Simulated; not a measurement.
# Worked sum: energy of one form of CoO over another

Consider the energy of one form of CoO over another. The value is E(A) − E(B), in meV per atom.

A: CoO (wurtzite, P6₃mc), 4 atoms in the cell; this is a cell whose start was taken from, or built on, an entry of a structure database, and that this text hasn't matched to a measured one; spin state with PBE: moments up on 1 and down on 1 atoms, net moment 0.0 μB a cell.
```xyz
4
Lattice="3.1657 0.0000 0.0000 -1.5828 2.7415 0.0000 0.0000 0.0000 5.2867" Properties=species:S:1:pos:R:3 pbc="T T T"
Co     0.0000     0.0000     0.0371
Co     0.0000     1.8277     2.6805
O      0.0000     0.0000     1.9454
O      0.0000     1.8277     4.5887
```
Directions of the spins, in the order of the atoms (0 for none): + - 0 0.

B: CoO (R-3m), 4 atoms in the cell; metallic (partly filled levels) with PBE; spin state with PBE: moments up on 1 and down on 1 atoms, net moment 0.0 μB a cell.
```
CELL_PARAMETERS angstrom
     -1.41346     2.44819     0.00000
     -2.82693     0.00000     0.00000
     -1.41346     0.81606     5.33779
ATOMIC_POSITIONS crystal
  Co 0.00000 0.00000 0.00000
  O  0.25000 0.25000 0.25000
  Co 0.50000 0.50000 0.50000
  O  0.75000 0.75000 0.75000
```
Directions of the spins, in the order of the atoms (0 for none): + 0 - 0.

The program with PAW potentials; structures come from PBE relaxations, nuclei static, no net charge. The program runs with its default PAW set. Other levels take these structures. The lattices are those relaxed with PBE, so at other levels the solids can be strained, which adds to the spread. A dispersion term (D3(BJ), or D4 for r2SCAN) was computed beside these levels and is taken off wherever the name lacks it. The PAW files were made for PBE and serve at the other functionals too. Space groups of crystals are read within 0.01 Å. No Hubbard U is applied. No search over spin orders was made beyond those shown. The spin orders are those of the cells' starts and needn't be alike or lowest, so part of the difference is magnetic.

Total energies of the cells in eV, at zero smearing width. They compare only within one column; the weights balance every element.

```json
[
 {"cell": "A: CoO (wurtzite)", "atoms": "4", "weight": "+1", "PBE": "-11384.90291", "LDA": "-11233.12498"},
 {"cell": "B: CoO (R-3m)", "atoms": "4", "weight": "−1", "PBE": "-11384.65416", "LDA": "-11233.22591"}
]
```

PBE: (-11384.90291) − (-11384.65416) = -0.249 eV; dividing by 4 atoms gives -62 meV/atom.

LDA: (-11233.12498) − (-11233.22591) = 0.101 eV; dividing by 4 atoms gives 25 meV/atom.
